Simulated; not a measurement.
**Quick settings and what they miss: Co2S3 (P1, 10 atoms in the cell)**

Self-consistent single point.

```
CELL_PARAMETERS angstrom
      2.83335     1.63583     5.00965
     -2.83335     1.63583     5.00965
      0.00000    -3.27167     5.00965
ATOMIC_POSITIONS crystal
  Co 0.85041 0.85997 0.84202
  Co 0.15265 0.14930 0.15539
  Co 0.64952 0.65102 0.65090
  Co 0.35108 0.34454 0.34691
  S  0.94868 0.24125 0.55617
  S  0.04949 0.75265 0.45022
  S  0.55505 0.94408 0.24749
  S  0.45041 0.05797 0.73915
  S  0.24691 0.54795 0.95762
  S  0.74580 0.45125 0.05414
```

Level of theory: LDA (PW92), PAW files made with PBE (plane waves).

Base settings: basis.ecutwfc = 420 eV; kpoints.mp_grid.grid = 5 5 5; kpoints.mp_grid.shift = 0.5 0.5 0.5; hamiltonian.xc = lda; hamiltonian.pseudopotentials = {kind: paw} (the program's default PAW files); scf.occupations.method = fermi_dirac; scf.occupations.width = 0.1 eV.

Tight run (finer mesh or higher cutoff; not a proven limit): basis.ecutwfc: 420 eV → 590 eV; kpoints.mp_grid.grid: 5 5 5 → 7 7 7; scf.convergence.dr2_threshold: default (1e-07 eV) → 1e-09 eV. It gave Fermi level (on the code's own zero) 11.66 eV; pressure -8.69 GPa; largest force (vector length) 0.853 eV/Å.

Quick runs, as changes from the base:
- A: the base itself
- B: basis.ecutwfc: 420 eV → 250 eV; kpoints.mp_grid.grid: 5 5 5 → 6 6 6; scf.convergence.dr2_threshold: default (1e-07 eV) → 0.001 eV
- C: basis.ecutwfc: 420 eV → 335 eV; kpoints.mp_grid.grid: 5 5 5 → 2 2 2; hamiltonian.xc: lda → pbesol [PBEsol]
- D: basis.ecutwfc: 420 eV → 250 eV; kpoints.mp_grid.grid: 5 5 5 → 1 1 1; scf.occupations.method: fermi_dirac → cold; scf.occupations.width: 0.1 eV → 0.272 eV; width narrowed by the program to 0.1730 eV
- E: basis.ecutwfc: 420 eV → 250 eV; kpoints.mp_grid.grid: 5 5 5 → 3 3 3; scf.occupations.method: fermi_dirac → methfessel_paxton; scf.occupations.width: 0.1 eV → 0.5 eV; scf.convergence.dr2_threshold: default (1e-07 eV) → 0.001 eV

Energies are extrapolated to zero smearing width, which holds to low order in the width alone.

Dashes: energy of C, another energy zero.

† marks runs with another functional, U, potentials or spin treatment: their distance from the tight run is not a convergence error alone.

The count of work is k-points × plane waves × bands × iterations; it is no time. 

Pressures in the table are the program's without its Pulay estimate, at a fixed set of plane waves; the tight run's value above holds the estimate.

The starting cell comes from a database of computed structures (which also holds hypothetical and non-ambient phases and stackings), without a prior relaxation at this level. Its atoms were displaced at random from the sites of space group no. 167. Spin polarisation is off, so a magnetic state, if there is one, cannot be reached. In the base run, with a pressure of about -9 GPa the cell is away from its equilibrium volume at this level.

```csv
run,energy less tight (meV/atom),pressure less tight (GPa),largest miss in a force vector (eV/Å),count of work / tight
A,1.9,-0.06,0.001,0.19
B,866.0,-62.32,0.096,0.096
C†,–,1.81,0.113,0.0075
D,717.5,-66.46,0.772,0.0016
E,862.0,-62.33,0.087,0.013
```

Among the runs at the tight run's level, the energy misses run from 1.9 to 866.0 meV/atom.

Left out of this page: 1 run of the series outside the window shown, repeating another row's setting, or not comparable.

Keys are those of the program.
